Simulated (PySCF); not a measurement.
Gas-phase reaction: 4 H₃SiSiCl₃ + Si(CH₃)₄ ⇌ 3 SiCl₄ + 4 SiH₂ + 2 (CH₃)₂SiH₂

Method: PySCF energies (xtb for GFN2) plus ideal-gas RRHO corrections (1 bar). † marks an energy on the PBE0/def2-TZVP geometry and frequencies; other levels use their own. MP2 and CCSD(T) freeze the core. 6-31G* has spherical d functions here. All species are closed-shell singlets. H₃SiSiCl₃: computed as isolated molecules; such fragments, hydroxides, amides, oligomers or adducts are transient or little studied in the gas. MP2 isn't extrapolated to the basis-set limit. CCSD(T) isn't extrapolated to the basis-set limit.

```tsv
level	ΔH°(298 K), kJ
CCSD(T)/def2-SVP†	…
GFN2-xTB	823
HF/6-31G*	…
MP2/def2-SVP†	916
MP2/def2-TZVPP†	964
PBE/def2-SVP	966
PBE/def2-TZVP†	962
PBE0/def2-TZVP	…
LDA/def2-TZVP†	…
ωB97M-V/def2-TZVP†	902
```

What belongs in the gaps?


- CCSD(T)/def2-SVP†, ΔH°(298 K), kJ: 850
- HF/6-31G*, ΔH°(298 K), kJ: 834
- PBE0/def2-TZVP, ΔH°(298 K), kJ: 980
- LDA/def2-TZVP†, ΔH°(298 K), kJ: 1084
